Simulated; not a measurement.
# Transmission past a defect: armchair graphene nanoribbon (N = 4, H edges), Pt in place of one edge or surface C, part 2 of 2

What does the defect do to the conductance?

DFT PBE, plane waves, PAW; relaxation of a wire's period (the session's first sound run).

So far. Step 3 (The perfect wire): At the computed energy nearest the Fermi level there are 0 channels a spin; the gap is 2.46 eV. Step 4 (Relaxation of the scattering region): The largest force component on a free atom ends at 0.056 eV/Å, under the limit of 0.07. Pt ends nearest to H at 1.65 Å, C at 1.84 Å and C at 1.99 Å.

## Step 5: Transmission

This step: DFT PBE, plane waves, PAW; transmission of a junction in a wire.

The cell is now read as a scatterer between two semi-infinite leads, named by two sites one period apart. The scattering states in its self-consistent potential are matched to the leads' states at each energy. One point across is taken, as for a wire in vacuum.

input.yaml reads:

```yaml
crystal:
  lattice:
    - [12.543, 0.0, 0.0]
    - [0.0, 7.0, 0.0]
    - [0.0, 0.0, 30.2674500853]
  atoms:
    - { symbol: C, position: [0.354757898, 0.5, 0.001179639] }
    - { symbol: C, position: [0.548978842, 0.5, 0.999903585] }
    - { symbol: C, position: [0.354757898, 0.5, 0.046439409] }
    - { symbol: C, position: [0.548978842, 0.5, 0.047715463] }
    - { symbol: H, position: [0.721727157, 0.5, 0.055671512] }
    - { symbol: H, position: [0.27823797, 0.5, 0.063376107] }
    - { symbol: C, position: [0.450986285, 0.5, 0.071332156] }
    - { symbol: C, position: [0.645207229, 0.5, 0.07260821] }
[... 72 atom lines left out ...]
    - { symbol: C, position: [0.450986285, 0.5, 0.976286891] }
    - { symbol: C, position: [0.645207229, 0.5, 0.975010837] }
    - { symbol: H, position: [0.27823797, 0.5, 0.984242941] }
    - { symbol: H, position: [0.721727157, 0.5, 0.991947536] }
kpoints:
  mp_grid: { grid: [1, 1, 3] }
scf:
  occupations: { method: fermi_dirac, width: 0.05 }
hamiltonian:
  xc: pbe
output:
  transmission:
    e_range: [-1.5, 1.5]
    de: 0.05
    kmesh: [1, 1]
    reduced_basis: true
    leads: [[72, 0]]
  dos: { projected: true, e_range: [-4, 3] }
  write_potential: true
  write_density: true
  volumetric_format: npy
  elf: true
basis:
  ecutwfc: "340 eV"
```

The run is started by

```sh
$ dft run input.yaml --threads 8 --pin off --max-ram 16384MiB --backend cpu --events-out ev --progress --plain --runs-dir out
```

Elapsed: 3.6 min, on 8 threads of Arm Neoverse V1, shared host; peak memory 7.2 GiB; 25 min of CPU time.

This step gave:

```yaml
transmission_at_the_energy_nearest_the_fermi_level_one_spin: 0
step_of_the_lead_s_hamiltonian: 85.1 meV
slowest_decay_in_the_lead_at_the_energy_nearest_the_fermi_level: 0.1647 Å⁻¹
```

Transmission, one spin against energy, zero at the Fermi level:

| energy (eV) | transmission, one spin |
| --- | --- |
| -1.50 | 1.25 |
| -1.40 | 1.56 |
| -1.30 | 1.51 |
| -1.20 | 1.29 |
| -1.10 | 0.816 |
| -1.00 | 0.0398 |
| -0.90 | 0 |
| -0.80 | 0 |
| -0.65 | 0 |
| -0.55 | 0 |
| -0.45 | 0 |
| -0.35 | 0 |
| -0.25 | 0 |
| -0.15 | 0 |
| -0.05 | 0 |
| 0.00 | 0 |
| 0.05 | 0 |
| 0.15 | 0 |
| 0.25 | 0 |
| 0.35 | 0 |
| 0.45 | 0 |
| 0.55 | 0 |
| 0.65 | 0 |
| 0.80 | 0 |
| 0.90 | 0 |
| 1.00 | 0 |
| 1.10 | 0 |
| 1.20 | 0 |
| 1.30 | 0 |
| 1.40 | 0 |
| 1.50 | 0 |

Table of open channels of the lead, one spin by energy, zero at the Fermi level:

energy (eV), open channels of the lead, one spin and a bar:
```
    -1.50       2.00 ##############################
    -1.40       2.00 ##############################
    -1.35       2.00 ##############################
    -1.25       2.00 ##############################
    -1.20       2.00 ##############################
    -1.10       2.00 ##############################
    -1.00       1.00 ###############
    -0.95       1.00 ###############
    -0.85       0.00 
    -0.75       0.00 
    -0.70       0.00 
    -0.60       0.00 
    -0.55       0.00 
    -0.45       0.00 
    -0.35       0.00 
    -0.30       0.00 
    -0.20       0.00 
    -0.10       0.00 
    -0.05       0.00 
     0.00       0.00 
     0.05       0.00 
     0.10       0.00 
     0.20       0.00 
     0.30       0.00 
     0.35       0.00 
     0.45       0.00 
     0.55       0.00 
     0.60       0.00 
     0.70       0.00 
     0.75       0.00 
     0.85       0.00 
     0.95       0.00 
     1.00       0.00 
     1.10       0.00 
     1.20       0.00 
     1.25       0.00 
     1.35       0.00 
     1.40       0.00 
     1.50       0.00
```

Projected DOS an atom over height of the atomic layer and energy from the Fermi level.  broadened by a Gaussian of 0.15 eV, since few k-points sample the long cell.

Ten even steps from '_' (0.00 states/eV) to '@' (1.19 states/eV), each cell a mean:
```
__________________________________________________________
__________________________________________________________
__________________________..::==__..______________________
____________________________..::__________________________
__________________________________________________________
__________________________________________________________
__________________________________________________________
__________________________________________________________
__________________________..______________________________
::........................::::______________________..____
::........................::--....__....................__
..............__....__..__--##............................
......__....________....__--%%....__....__..__..........__
..____..______..____..____::++__..____..__....__..________
..____..____..______..__..::@@__..____..____..____________
..__..____..______..____..::##__....__....__..________..__
..______....__......__....::--__....____....____....______
....................__....::--......____........__........
::........::::..............--............................
::............::::::::......::................::::........
++----------------------::--::....::::::::::::::::::::::..
**========--==----------::----....::----==--==----======--
```
Columns: height of the atomic layer (Å) from 0.0357 to 30.1 (not evenly spaced); rows upwards: energy from the Fermi level (eV) from -3.98 to 1.47.

ELF in the ca plane at fractional y = 0.480, with atoms of C and H within 0.2 Å of it. It is the smooth field of the valence electrons, not physical close to the nuclei.

Values in units of 1e-1, 13 rows by 16 columns, each cell a mean:
```
0.0 0.0 0.0 0.0 0.0 0.0 0.0 0.1 0.2 0.1 0.0 0.0 0.0 0.0 0.0 0.0
0.0 0.3 0.1 0.2 0.1 0.0 0.1 0.4 1.1 0.7 0.1 0.0 0.4 0.0 0.2 0.2
1.2 5.0 3.4 4.6 3.1 2.2 4.3 1.5 3.0 1.8 0.8 0.7 7.2 1.6 4.5 3.7
4.4 8.2 6.0 7.6 6.6 5.8 8.7 2.4 5.2 4.1 5.1 2.3 9.7 4.8 7.8 6.5
6.3 5.1 3.8 5.1 5.5 5.5 5.7 2.8 4.1 5.5 5.9 2.5 6.2 6.2 5.2 4.1
3.3 5.8 5.7 5.4 4.9 4.3 5.1 6.2 5.6 2.1 5.6 6.6 5.4 3.4 5.6 5.6
5.4 6.2 5.0 5.8 5.7 5.5 6.2 4.4 6.2 5.9 6.5 3.9 6.6 5.4 6.1 5.1
5.7 6.0 4.9 5.7 5.7 5.6 6.1 4.5 6.6 5.4 6.8 4.3 6.5 5.6 6.0 5.0
2.8 6.3 5.7 5.4 5.3 4.0 5.4 6.1 6.9 2.3 6.5 6.6 5.9 2.9 6.2 5.7
4.5 9.2 5.1 6.7 7.8 5.9 8.3 3.3 9.8 3.7 9.3 2.4 9.2 4.4 9.1 5.3
1.4 4.5 1.5 2.7 3.6 2.3 4.0 0.5 4.5 0.5 3.3 0.2 4.5 1.2 4.6 1.7
0.0 0.1 0.0 0.0 0.1 0.0 0.1 0.0 0.1 0.0 0.0 0.0 0.1 0.0 0.1 0.0
0.0 0.0 0.0 0.0 0.0 0.0 0.0 0.0 0.0 0.0 0.0 0.0 0.0 0.0 0.0 0.0
```
Columns run along c (16.0 Å, from fractional 0.22 to 0.75 of the cell), rows up along a (12.5 Å). Atoms in or near the plane, at fractional coordinates: C at (0.26, 0.45), C at (0.26, 0.65), H at (0.27, 0.28), H at (0.28, 0.72), C at (0.29, 0.35), C at (0.29, 0.55), C at (0.33, 0.35), C at (0.33, 0.55), H at (0.35, 0.28), C at (0.36, 0.45), C at (0.36, 0.65), C at (0.40, 0.45), C at (0.40, 0.65), H at (0.41, 0.28) and more.

Valence density in the ca plane at fractional y = 0.480, with atoms of C and H within 0.2 Å of it. It is the smooth field of the valence electrons, not physical close to the nuclei.

Values in e/Å³, 13 rows by 16 columns, each cell a mean:
```
0.0 0.0 0.0 0.0 0.0 0.0 0.0 0.0 0.0 0.0 0.0 0.0 0.0 0.0 0.0 0.0
0.0 0.0 0.0 0.0 0.0 0.0 0.0 0.0 0.0 0.0 0.0 0.0 0.0 0.0 0.0 0.0
0.0 0.0 0.0 0.0 0.0 0.0 0.0 0.0 0.1 0.0 0.0 0.0 0.0 0.0 0.1 0.2
0.3 0.7 0.6 0.6 0.7 0.3 0.9 0.4 1.0 0.1 0.8 0.4 0.9 0.3 0.8 2.4
0.4 0.8 1.7 1.7 0.8 0.4 1.7 1.7 1.3 0.2 1.2 1.6 1.7 0.4 0.8 1.6
1.4 1.6 0.8 0.8 1.6 1.4 1.3 0.5 1.6 1.4 1.6 0.5 1.3 1.5 1.6 0.5
0.8 1.2 1.2 1.3 1.2 0.8 1.5 1.0 1.5 0.7 1.5 1.1 1.6 0.8 1.2 1.3
0.8 1.2 1.3 1.3 1.2 0.8 1.5 1.1 1.5 0.7 1.5 1.1 1.6 0.9 1.3 1.2
1.6 1.7 0.5 0.5 1.7 1.6 1.0 0.2 1.5 1.6 1.5 0.2 1.1 1.6 1.7 0.6
0.3 0.5 0.4 0.4 0.5 0.3 0.7 0.2 0.7 0.2 0.8 0.2 0.7 0.3 0.4 0.4
0.0 0.0 0.0 0.0 0.0 0.0 0.0 0.0 0.0 0.0 0.0 0.0 0.0 0.0 0.0 0.0
0.0 0.0 0.0 0.0 0.0 0.0 0.0 0.0 0.0 0.0 0.0 0.0 0.0 0.0 0.0 0.0
0.0 0.0 0.0 0.0 0.0 0.0 0.0 0.0 0.0 0.0 0.0 0.0 0.0 0.0 0.0 0.0
```
Columns run along c (16.0 Å, from fractional 0.00 to 0.53 of the cell), rows up along a (12.5 Å). Atoms in or near the plane, at fractional coordinates: C at (0.00, 0.35), C at (0.05, 0.35), C at (0.05, 0.55), H at (0.06, 0.72), H at (0.06, 0.28), C at (0.07, 0.45), C at (0.07, 0.65), C at (0.12, 0.45), C at (0.12, 0.65), H at (0.13, 0.28), H at (0.13, 0.72), C at (0.14, 0.35), C at (0.14, 0.55), C at (0.19, 0.35) and more.

Electrostatic potential energy in the ca plane at fractional y = 0.480, with atoms of C and H within 0.2 Å of it. With pseudopotentials it is smooth inside the atoms' cores, unlike the true potential.

Ten even steps from '0' (-67 eV) to '9' (2 eV), each cell a mean:
```
99999999999999999999999999999999999999999999
99999999999999999999999999999999999999999999
99999999999999999999999999999999999999999999
99999999999999999999999999999999999999999999
99999999999999999999999999999999999999999999
99998899999899998899999899999999999899999888
79985589997379984589997479996789987579986435
89997436743689997436743689997436733699985224
89997103510489997103500589996104500589998667
57865567865557865567865567865668865557755799
03610389996104610489996004500489985004400599
36753578886446743678886446744678876447744678
89987215621589986215621589986115611589985115
89987215621589986215621589986215611589986226
35743678987436743678986436733678986325622689
03510489997103500589996103500589996103500589
67876589996568876589996568865589996568876589
99998579985699998579985699997479985699997589
99999999999999999999999999999999999999999999
99999999999999999999999999999999999999999999
99999999999999999999999999999999999999999999
99999999999999999999999999999999999999999999
99999999999999999999999999999999999999999999
99999999999999999999999999999999999999999999
```
Columns run along c (16.0 Å, from fractional 0.00 to 0.53 of the cell; values clipped at the 3rd and 97th percentile), rows up along a (12.5 Å). Atoms in or near the plane, at fractional coordinates: C at (0.05, 0.35), C at (0.05, 0.55), H at (0.06, 0.72), H at (0.06, 0.28), C at (0.07, 0.45), C at (0.07, 0.65), C at (0.12, 0.45), C at (0.12, 0.65), H at (0.13, 0.28), H at (0.13, 0.72), C at (0.14, 0.35), C at (0.14, 0.55), C at (0.19, 0.35), C at (0.19, 0.55) and more.

The transmission at the computed energy nearest the Fermi level is 0, with 0 channels a spin open in the lead. The lead's Hamiltonian steps by 85.1 meV, which the program calls too much for a lead.

## Step 6: What came out

**Reading.** Summed over the computed window, 58 % of the lead's open channels pass the defect. The undoped leads have a gap, so the conductance at their level is exponentially small; the transmission in the bands is what a gate or doping would reach. Transport is coherent and elastic here: the atoms are frozen, so scattering by vibrations plays no part. Spin-orbit coupling is left out, which matters for the bands of heavy atoms. In 1 run the program finds the step of the lead's Hamiltonian too large, so longer leads may change the transmission. A junction with open d shells ran without spin, after the few moments seeded in its relaxation died away; moments on all d atoms were not tried. A cutoff under the files' recommended one was taken to save time; its effect on T(E) was not tested here.

[Logs are printed without paths, hosts, clocks, repeated set-up lines and the standing remarks that a program may print on its own settings, such as how far it seeks lower states.]

[Hosts, paths, dates, database ids (printed as entryN), source tags and the programs' standing remarks are cut or masked in the printed files.]
